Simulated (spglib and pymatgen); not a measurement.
## LaSiNi₄: a form to analyse

```yaml
crystal:
  lattice:
    - [2.60688, -4.11702, 0.00000]
    - [2.60688, 4.11702, 0.00000]
    - [0.00000, 0.00000, 3.94953]
  atoms:
    - { symbol: La, position: [0.00000, 0.00000, 0.00000] }
    - { symbol: Si, position: [0.50000, 0.50000, 0.50000] }
    - { symbol: Ni, position: [0.34245, 0.65755, 0.00000] }
    - { symbol: Ni, position: [0.65755, 0.34245, 0.00000] }
    - { symbol: Ni, position: [0.50000, 0.00000, 0.50000] }
    - { symbol: Ni, position: [0.00000, 0.50000, 0.50000] }
```

### Question
Give the reciprocal lattice vectors (with 2π) and the volume of the Brillouin zone.

### Answer
rows in 1/Å:
```
 1.2051  -0.7631   0.0000
 1.2051   0.7631   0.0000
 0.0000   0.0000   1.5909
```

Zone volume 2.926 Å⁻³.

### Question
Reduce the Γ-centred 8×8×8 Monkhorst–Pack mesh by symmetry and time reversal: how many points are left?

### Answer
105 of 512.

Structure: Materials Project mp-1071627, relaxed with DFT. Analysis: spglib and pymatgen, 0.01 Å.
